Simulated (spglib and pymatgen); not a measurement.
The cell below is in an arbitrary setting: basis, origin, orientation and order of atoms are not standard.

```xyz
26
Lattice="5.8074 -4.6833 0.0000 -5.6044 4.6833 -10.0739 0.0000 4.6833 0.0000" Properties=species:S:1:pos:R:3 pbc="T T T"
Ni     0.5238     3.8278    -2.1634
Ni    -0.9234     1.4247    -4.4451
Ni    -0.8219     3.7664    -9.4821
Ni    -2.3706     3.7049    -6.7269
Ni     0.6253     1.3633    -7.2003
Ni     3.3353     1.4862    -1.6899
O     -1.0508     5.0112    -7.8478
O      2.2381     0.0190    -2.7009
O      1.6210     2.3607    -1.1524
O     -2.2301     5.2102    -9.9676
O     -3.4679     5.1721    -7.7379
O      3.5128    -2.0732    -3.4251
O      1.7225     2.8304    -6.1893
O      0.3463     0.2685    -0.4281
O      0.4478     0.2393    -5.4651
O     -2.3316     4.6642    -4.9307
O      0.5862     2.3226    -8.9965
O     -2.1931     2.5809    -8.4621
O      5.0114    -2.1618    -1.0424
O     -1.1523     4.8632    -2.8108
O      0.4847     2.8685    -3.9596
O     -0.6945     2.6695    -6.0794
P      0.4430     1.7865    -0.3630
P     -2.2898     5.7462    -8.5273
P      3.4161    -0.5552    -3.4903
P      0.5445     3.4046    -5.3999
```

Task: Find the space group, the conventional cell and the occupied Wyckoff positions.

Result: Monoclinic, point group 2/m, Pearson symbol mP26; the primitive cell holds 26 atoms. Sites, in one of the equivalent choices of origin:

Space group P2₁/c (No. 14); a = 5.8074 Å, b = 4.6833 Å, c = 10.0760 Å, α = 90.00°, β = 91.15°, γ = 90.00°

```json
[
 {"atom": "Ni", "site": "4e", "symmetry": "1", "x": "0.2429", "y": "0.0131", "z": "0.2735"},
 {"atom": "Ni", "site": "2b", "symmetry": "-1", "x": "0.5000", "y": "0.5000", "z": "0.5000"},
 {"atom": "P", "site": "4e", "symmetry": "1", "x": "0.2506", "y": "0.5773", "z": "0.0948"},
 {"atom": "O", "site": "4e", "symmetry": "1", "x": "0.5337", "y": "0.2342", "z": "0.3378"},
 {"atom": "O", "site": "4e", "symmetry": "1", "x": "0.0504", "y": "0.6998", "z": "0.1731"},
 {"atom": "O", "site": "4e", "symmetry": "1", "x": "0.7442", "y": "0.3083", "z": "0.0482"},
 {"atom": "O", "site": "4e", "symmetry": "1", "x": "0.2674", "y": "0.2531", "z": "0.1012"}
]
```

Structure: Materials Project mp-22697, relaxed with DFT. (spglib and pymatgen; tolerance 0.01 Å.)
